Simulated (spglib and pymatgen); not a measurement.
Film: Li4MgH3N3, Imm2 (No. 44), a = 3.6894 Å, b = 10.7042 Å, c = 4.8039 Å, α = β = γ = 90.00°.

Substrate: GaAs, F-43m (No. 216), a = b = c = 5.7502 Å, α = β = γ = 90.00°; face (110).

**Question.** Find a small coincidence cell for low-index faces of Li4MgH3N3 on GaAs (110), and its misfit.

**Answer.** This is not unique; one that fits is lattice matching after Zur and McGill, cells up to 250 Å², about 3 % in length and 1 % in angle, strain as put on the film; geometry alone, chemistry at the interface ignored.

```csv
film face,film meshes,substrate meshes,area (Å²),side 1 (Å),side 2 (Å),angle (°),strain 1 (%),strain 2 (%)
(100),none,–,–,–,–,–,–,–
(010),none,–,–,–,–,–,–,–
(001),none,–,–,–,–,–,–,–
(110),5,6,140.3,11.50,13.49,64.8,+1.6,+1.6
```

GaAs: Structure: Materials Project mp-2534, relaxed with DFT.

Coordinates from mp-1101935 of the Materials Project (computed, not measured). Worked out with spglib and pymatgen to 0.01 Å.
